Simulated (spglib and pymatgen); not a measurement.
Space group P4/nmm, origin choice 1 (No. 129); a = b = 4.123 Å, c = 8.534 Å, α = β = γ = 90.00°

```json
[
 {"atom": "Hf", "site": "2c", "symmetry": "4mm", "x": "0.5000", "y": "0.0000", "z": "0.2653"},
 {"atom": "Sb", "site": "2c", "symmetry": "4mm", "x": "0.0000", "y": "0.5000", "z": "0.3819"},
 {"atom": "Sb", "site": "2a", "symmetry": "-4m2", "x": "0.0000", "y": "0.0000", "z": "0.0000"}
]
```

The cell is strained by +3 % along [001]; perpendicular directions and fractional coordinates are kept.

Q: Give the symmetry of the changed crystal and its independent sites.

A: Tetragonal, point group 4/mmm (order 16, from 16), Pearson symbol tP6. (No energy is implied.) Sites in one of the equivalent settings:

Space group P4/nmm, origin choice 1 (No. 129); a = b = 4.1233 Å, c = 8.7897 Å, α = β = γ = 90.00°

| atom | site | symmetry | x | y | z |
|---|---|---|---|---|---|
| Hf | 2c | 4mm | 0.5000 | 0.0000 | 0.2653 |
| Sb | 2c | 4mm | 0.0000 | 0.5000 | 0.3819 |
| Sb | 2a | -4m2 | 0.0000 | 0.0000 | 0.0000 |

Structure: Materials Project mp-1018717, relaxed with DFT. Worked out with spglib and pymatgen to 0.01 Å.
